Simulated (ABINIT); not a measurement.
Checking a run of ABINIT on Mg₆AlSn (Amm2, 8 atoms in the cell). The aim is a self-consistent single point with DFT, PBEsol, plane waves, norm-conserving pseudopotentials (PseudoDojo nc-sr-04 PBEsol standard).

Cell that was meant: a = 5.3517 Å, b = 6.2894 Å, c = 6.2894 Å, α = 59.71°, β = 90.00°, γ = 90.00°.

Part of the input:

```
         0.0000000000    0.8349700000    0.8349700000
         0.5000000000    0.6674900000    0.6674900000
ecut 42
boxcutmin 1
ixc -116133
occopt 6
tsmear 0.05 eV
```

Output (repeated stretches shortened):

```
 Symmetries : space group Am m 2 (# 38); Bravais oC (1-face-center ortho.)

 -outvars: echo values of preprocessed input variables --------
   [... lines left out ...]

12 -116133 1 -1 1510                          pspcod,pspxc,lmax,lloc,mmax
     nproj     2     2     0     0

12 -116133 2 -1 1876                          pspcod,pspxc,lmax,lloc,mmax
     nproj     2     2     2     0

12 -116133 3 -1 1630                          pspcod,pspxc,lmax,lloc,mmax
     nproj     2     2     2     2

   8.52857657E+03                                ecore*ucvol(ha*bohr**3)

_setup2: Arith. and geom. avg. npw (full set) are   16037.074   16037.067
--- !BeginCycle
solver: {iscf: 7, nstep: 60, nline: 4, wfoptalg: 0, }
tolerances: {toldfe: 1.00E-09, }
...

     iter   Etot(hartree)      deltaE(h)  residm     vres2
 ETOT  1  -436.08764473207    -4.361E+02 5.135E-01 5.617E+02
 ETOT  2  -436.92207500294    -8.344E-01 8.248E-03 1.181E+01
 ETOT  3  -436.92866908550    -6.594E-03 3.602E-03 3.591E-01
 ETOT  4  -436.92909845377    -4.294E-04 1.510E-03 1.293E-02
 ETOT  5  -436.92910909024    -1.064E-05 4.246E-04 2.112E-03
 ETOT  6  -436.92911172854    -2.638E-06 3.084E-04 1.906E-04
 ETOT  7  -436.92911197149    -2.429E-07 1.634E-04 2.776E-06
 ETOT  8  -436.92911197437    -2.881E-09 1.473E-04 6.221E-08
 ETOT  9  -436.92911197441    -3.877E-11 1.307E-04 1.295E-09
 ETOT 10  -436.92911197440     3.865E-12 8.994E-05 6.632E-11
 At SCF step   10, etot is converged :
  for the second time, diff in etot=  3.865E-12 < toldfe=  1.000E-09

 Cartesian components of stress tensor (hartree/bohr^3)
  sigma(1 1)=  1.06789281E-04  sigma(3 2)=  0.00000000E+00
  sigma(2 2)=  1.53060385E-04  sigma(3 1)=  0.00000000E+00
  sigma(3 3)= -1.05680240E-04  sigma(2 1)=  0.00000000E+00

 ----iterations are completed or convergence reached----

 reduced coordinates (array xred) for    8 atoms
       0.000000000000      0.332930000000      0.834470000000
       0.000000000000      0.834470000000      0.332930000000
       0.000000000000      0.332630000000      0.332630000000
       0.500000000000      0.162730000000      0.667630000000
       0.500000000000      0.667630000000      0.162730000000
   [... lines left out ...]
 Fermi (or HOMO) energy (eV) =   3.64376   Average Vxc (eV)=  -9.21347
total_energy        : -4.36929111974404E+02
   [... lines left out ...]
total_energy_eV     : -1.18894457855444E+04
band_energy         : -8.86344380705785E+01
...

-Cartesian components of stress tensor (GPa)         [Pressure= -1.5119E+00 GPa]
- sigma(1 1)=  3.14184860E+00  sigma(3 2)=  0.00000000E+00
- sigma(2 2)=  4.50319125E+00  sigma(3 1)=  0.00000000E+00
- sigma(3 3)= -3.10921948E+00  sigma(2 1)=  0.00000000E+00

 Calculation completed.
```

Task: Can these results be used? Check the input.

Result: The run is not sound. The fault is a density cutoff or grid that is too coarse. The charge density holds wave vectors up to twice those of the orbitals (four times the energy cutoff), and augmentation charges need more still. To fix it, restore the density cutoff. The run converged in 10 iterations without an error; against the sound input the free energy drops by 356 meV/atom, the pressure goes from -2.41 to -1.51 GPa and the largest force goes from 0.187 to 1.584 eV/Å.

An input that runs soundly differs in these lines (not the only fix; some lines may just follow from the change or write a value another way):
```diff
-boxcutmin 1
```

With that input, the run converged in 10 iterations: free energy E − TS -11886.60 eV; Fermi level (on the code's own zero) 3.71 eV; pressure -2.41 GPa; largest force (vector length) 0.187 eV/Å (DFT, PBEsol, plane waves, norm-conserving pseudopotentials (PseudoDojo nc-sr-04 PBEsol standard)).

On the sound input: the starting cell comes from a database of computed structures (which also holds hypothetical and non-ambient phases and stackings), without a prior relaxation at this level. Its lattice was rescaled by a random factor within 2.5 % of one. Without a gap this mesh is coarse (it stands for a supercell whose shortest vector is 16 Å).
